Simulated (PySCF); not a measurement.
Gas-phase reaction: Cd + Cl₂ → CdCl₂

Method: PySCF energies plus ideal-gas RRHO corrections (1 bar). † marks an energy on the PBE0/def2-TZVP geometry and frequencies. CCSD(T) freezes the core. All species are closed-shell singlets. Cd: scalar-relativistic def2 core potential, no spin-orbit coupling. CCSD(T) isn't extrapolated to the basis-set limit.

ωB97M-V/def2-TZVP† gives ΔH°(298 K) = -323 kJ.

Problem. What do ωB97X-V/def2-TZVP†, HF/def2-TZVP†, CCSD(T)/def2-SVP† give?

Solution. ωB97X-V/def2-TZVP†: -335 kJ; HF/def2-TZVP†: -346 kJ; CCSD(T)/def2-SVP†: -332 kJ. For scale, ΔH°(298 K) is -323 kJ at this level, -335 kJ at ωB97X-V/def2-TZVP†, and runs from -351 to -252 kJ over the 17 levels computed.
